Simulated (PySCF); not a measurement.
Gas-phase reaction: CuH + CuF = Cu2 + HF

Energies from PySCF (xtb for GFN2), thermal terms from the rigid-rotor harmonic-oscillator model, ideal gas at 1 bar. † marks an energy on the PBE0/def2-TZVP geometry and frequencies; other levels use their own. MP2 and CCSD(T) freeze the core. All species are closed-shell singlets. B3LYP is the form with VWN-RPA correlation. Cu: all electrons, no relativistic terms. MP2 isn't extrapolated to the basis-set limit; its ΔH°(298 K) is -87.4 kJ in def2-SVP and -81.9 kJ in def2-TZVPP. CCSD(T) isn't extrapolated to the basis-set limit; its ΔH°(298 K) is -101.5 kJ in def2-SVP and -94.3 kJ in def2-TZVPP. The harmonic model lacks anharmonicity and excited electronic states, which grow with temperature; levels with a mode under 35 cm⁻¹ are left out. Warning, large T1 diagnostic: Cu2, CuF, CuH (CCSD(T)/def2-TZVPP†).

```tsv
level	ΔE electronic, kJ	ΔH°(298 K), kJ	ΔS°(298 K), J/K	ΔG°(1800 K), kJ
B3LYP/def2-TZVP†	-113	-100	-7	-86
BLYP/def2-TZVP†	-105	-92	-7	-79
CCSD(T)/def2-TZVPP†	-107	-94	-7	-81
GFN2-xTB	63	74	-8	91
MP2/def2-TZVPP†	-94	-82	-7	-68
PBE0/def2-QZVP†	-107	-94	-7	-81
r2SCAN/def2-TZVP†	-100	-87	-7	-73
ωB97M-V/def2-TZVP†	-94	-81	-7	-67
ωB97X-V/def2-TZVP†	-82	-69	-7	-56
```
ΔH° is lowest at B3LYP/def2-TZVP† and highest at GFN2-xTB. No reference value is set beside these.
